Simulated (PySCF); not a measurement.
Gas-phase reaction: CH3SiHCl2 + 2 H + 2 CH2 → (CH3)3SiH + Cl2

Method: PySCF energies (xtb for GFN2) plus ideal-gas RRHO corrections (1 bar). † marks an energy on the PBE0/def2-TZVP geometry and frequencies; other levels use their own. CCSD(T) freezes the core. 6-31G* has spherical d functions here. Open shells (unrestricted): H (multiplicity 2), CH2 (multiplicity 3); the rest are closed-shell singlets. GFN2 has no spin-polarisation term. B3LYP is the form with VWN-RPA correlation. CCSD(T) isn't extrapolated to the basis-set limit. The harmonic model lacks anharmonicity and excited electronic states, which grow with temperature; levels with a mode under 35 cm⁻¹ are left out. Internal rotation in CH3SiHCl2, (CH3)3SiH is treated as a harmonic vibration of one conformer, which makes the entropy rough.

ΔH° and ΔS° at 298 K: B3LYP/def2-TZVP† -967 kJ, -395 J/K; CCSD(T)/def2-SVP† -905 kJ, -395 J/K; GFN2-xTB -1366 kJ, -393 J/K; HF/6-31G* -563 kJ, -396 J/K.

**Question.** With the heat capacities included, give log10 K (1 bar) at 600, 1000, 1200, 1800, 2000 K from B3LYP/def2-TZVP†, CCSD(T)/def2-SVP†, GFN2-xTB, HF/6-31G*.

**Answer.** 
| T (K) | B3LYP/def2-TZVP† | CCSD(T)/def2-SVP† | GFN2-xTB | HF/6-31G* |
|---|---|---|---|---|
| 600 | 63.1 | 57.7 | 98.0 | 27.8 |
| 1000 | 29.0 | 25.8 | 49.9 | 7.8 |
| 1200 | 20.5 | 17.8 | 37.9 | 2.8 |
| 1800 | 6.4 | 4.6 | 17.9 | -5.6 |
| 2000 | 3.5 | 1.9 | 13.9 | -7.2 |
